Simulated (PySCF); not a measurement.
AlCl2, SMILES [Al+]([Cl])[Cl], charge +1. The structure is a stationary point at ωB97X-D3(BJ)/def2-TZVP. The spin state was assumed, not searched. The isomer is the one that the SMILES or the coordinates give; other isomers of the formula were not compared.

TDDFT-PBE/def2-SVPD (PySCF 2.14.0) puts the lowest singlet excitations at 5.08, 5.08, 5.46, 5.46, 6.66, 6.72 eV.

Question: What are the lowest excitation roots from ADC(2)/aug-cc-pVDZ in PySCF? (Estimate from the structure and the level; the computed values follow.)

Answer: 6.14, 6.14, 6.69, 6.69, 7.79, 7.85 eV. S1 differs by 1.06 eV (second minus first; roots are paired by order, and the bases may differ).
